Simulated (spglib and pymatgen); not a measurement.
**Sm$_{2}$Ge$_{5}$Ru$_{3}$ in Ibam**

Space group Ibam (No. 72); a = 9.896 Å, b = 12.440 Å, c = 5.815 Å, α = β = γ = 90.00°

| atom | site | symmetry | x | y | z |
|---|---|---|---|---|---|
| Sm | 8j | ..m | 0.2688 | 0.3626 | 0.0000 |
| Ge | 8j | ..m | 0.3284 | 0.0908 | 0.0000 |
| Ge | 8g | .2. | 0.0000 | 0.2907 | 0.2500 |
| Ge | 4a | 222 | 0.0000 | 0.0000 | 0.2500 |
| Ru | 8j | ..m | 0.0932 | 0.1463 | 0.0000 |
| Ru | 4b | 222 | 0.0000 | 0.5000 | 0.2500 |

Problem. Expand the sites to the full conventional cell.

Solution. 40 atoms, in fractional coordinates:

```tsv
atom	x	y	z
Sm	0.2312	0.1374	0.5000
Sm	0.2312	0.8626	0.0000
Sm	0.2688	0.3626	0.0000
Sm	0.2688	0.6374	0.5000
Sm	0.7312	0.3626	0.5000
Sm	0.7312	0.6374	0.0000
Sm	0.7688	0.1374	0.0000
Sm	0.7688	0.8626	0.5000
Ge	0.1716	0.4092	0.5000
Ge	0.1716	0.5908	0.0000
Ge	0.3284	0.0908	0.0000
Ge	0.3284	0.9092	0.5000
Ge	0.6716	0.0908	0.5000
Ge	0.6716	0.9092	0.0000
Ge	0.8284	0.4092	0.0000
Ge	0.8284	0.5908	0.5000
Ge	0.0000	0.2907	0.2500
Ge	0.0000	0.2907	0.7500
Ge	0.0000	0.7093	0.2500
Ge	0.0000	0.7093	0.7500
Ge	0.5000	0.2093	0.2500
Ge	0.5000	0.2093	0.7500
Ge	0.5000	0.7907	0.2500
Ge	0.5000	0.7907	0.7500
Ge	0.0000	0.0000	0.2500
Ge	0.0000	0.0000	0.7500
Ge	0.5000	0.5000	0.2500
Ge	0.5000	0.5000	0.7500
Ru	0.0932	0.1463	0.0000
Ru	0.0932	0.8537	0.5000
Ru	0.4068	0.3537	0.5000
Ru	0.4068	0.6463	0.0000
Ru	0.5932	0.3537	0.0000
Ru	0.5932	0.6463	0.5000
Ru	0.9068	0.1463	0.5000
Ru	0.9068	0.8537	0.0000
Ru	0.0000	0.5000	0.2500
Ru	0.0000	0.5000	0.7500
Ru	0.5000	0.0000	0.2500
Ru	0.5000	0.0000	0.7500
```

Coordinates from mp-754776 of the Materials Project (computed, not measured). Analysis: spglib and pymatgen, 0.01 Å.
